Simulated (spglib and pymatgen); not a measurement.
Cs$_{2}$KAgF$_{6}$: one structure

A powder of Cs2KAgF6 is cubic.

Simulated powder pattern, Cu Kα, λ = 1.54184 Å (kinematic, ideal powder, no thermal factors, no anomalous dispersion; the 18 strongest lines at most, above 1 %, up to 2θ = 90°):

```csv
2θ (°),I/Imax (%)
16.32,12
18.87,2.9
26.81,100
31.54,4.0
32.98,13
38.27,37
43.00,2.2
47.34,40
50.41,2.9
55.24,23
58.00,2.4
62.44,19
65.86,4.1
69.19,7.2
71.64,1.5
75.65,21
81.93,3.3
88.11,11
```

Task: Assign Miller indices and find the cell.

Result: With 1/d² = (h² + k² + l²)/a², the values of sin²θ stand in the ratios 3 : 4 : 8 : 11 : 12 : 16 : 20 : 24 : 27 : 32 : 35 : 40 : 44 : 48 : 51 : 56 : 64 : 72. Centring F, a = 9.407 Å, b = 9.407 Å, c = 9.407 Å, α = 90.00°, β = 90.00°, γ = 90.00°. Lines: 16.32° (111), 18.87° (200), 26.81° (220), 31.54° (311), 32.98° (222), 38.27° (400), 43.00° (420), 47.34° (422), 50.41° (511)+(333), 55.24° (440), 58.00° (531), 62.44° (620), 65.86° (622), 69.19° (444), 71.64° (551)+(711), 75.65° (642), 81.93° (800), 88.11° (822)+(660). The structure behind the pattern has space group Fm-3m (No. 225); the lines alone need not fix it.

Coordinates from mp-13687 of the Materials Project (computed, not measured). (spglib and pymatgen; tolerance 0.01 Å.)
